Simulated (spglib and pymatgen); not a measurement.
## Sr2HN: one structure

```cif
data_H3N3Sr6
_chemical_formula_sum 'Sr6 H3 N3'
_space_group_name_H-M_alt 'R-3m :H'
_space_group_IT_number 166
_space_group_name_Hall '-R 3 2"'
_cell_length_a 3.81350
_cell_length_b 3.81350
_cell_length_c 18.90678
_cell_angle_alpha 90.000
_cell_angle_beta 90.000
_cell_angle_gamma 120.000
loop_
_atom_site_label
_atom_site_type_symbol
_atom_site_symmetry_multiplicity
_atom_site_Wyckoff_symbol
_atom_site_fract_x
_atom_site_fract_y
_atom_site_fract_z
_atom_site_occupancy
Sr1 Sr 6 c 0.00000 0.00000 0.23874 1
H1 H 3 a 0.00000 0.00000 0.00000 1
N1 N 3 b 0.00000 0.00000 0.50000 1
```

Problem. Compute the powder pattern for neutron radiation (λ = 1.5401 Å).

Solution. Simulated powder pattern, neutron, λ = 1.5401 Å (kinematic, ideal powder, no thermal factors, coherent scattering alone; the 30 strongest lines at most, above 1 %, up to 2θ = 90°):

```csv
2θ (°),I/Imax (%),hkl
14.04,100,(0003)
27.38,46,(1 0 -1 1)
28.29,5.1,(0006)
28.60,20,(0 1 -1 2)
33.05,81,(1 0 -1 4)
36.07,13,(0 1 -1 5)
43.22,53,(1 0 -1 7)
47.24,36,(0 1 -1 8)
47.64,45,(1 1 -2 0)
49.91,55,(1 1 -2 3)
55.82,13,(0 2 -2 1)
56.33,9.0,(1 1 -2 6)
56.51,6.0,(2 0 -2 2)
58.52,6.1,(0 0 0 12)
59.20,30,(0 2 -2 4)
60.67,41,(0 1 -1 11)
61.18,5.2,(2 0 -2 5)
66.27,27,(0 2 -2 7)
69.35,20,(2 0 -2 8)
75.31,13,(0 0 0 15)
76.38,17,(2 1 -3 1)
76.96,7.8,(1 2 -3 2)
78.69,25,(1 1 -2 12)
79.29,40,(2 1 -3 4)
80.58,28,(2 0 -2 11)
81.03,7.3,(1 2 -3 5)
85.62,40,(2 1 -3 7)
87.60,6.7,(1 0 -1 16)
88.48,30,(1 2 -3 8)
88.77,19,(3 0 -3 0)
```

Coordinates from mp-690794 of the Materials Project (computed, not measured). Analysis: spglib and pymatgen, 0.01 Å.
